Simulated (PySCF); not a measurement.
Gas-phase reaction: 2 SnF3 + SnH2F2 ⇌ 2 SnF4 + SnH2

Method: PySCF energies plus ideal-gas RRHO corrections (1 bar). † marks an energy on the PBE0/def2-TZVP geometry and frequencies; other levels use their own. MP2 freezes the core. Open shells (unrestricted): SnF3 (multiplicity 2); the rest are closed-shell singlets. Sn: scalar-relativistic def2 core potential, no spin-orbit coupling. SnF3, SnH2F2, SnH2: computed as isolated molecules; such fragments, hydroxides, amides, oligomers or adducts are transient or little studied in the gas. MP2 isn't extrapolated to the basis-set limit.

BLYP/def2-TZVP† gives ΔH°(298 K) = 22 kJ.

Question: What do MP2/def2-TZVPP†, MP2/def2-SVP†, PBE0/def2-TZVP give?

Answer: MP2/def2-TZVPP†: -37 kJ; MP2/def2-SVP†: -33 kJ; PBE0/def2-TZVP: 0 kJ. For scale, ΔH°(298 K) is 22 kJ at this level, -13 kJ at ωB97M-V/def2-TZVP†, and runs from -42 to 22 kJ over the 17 levels computed.
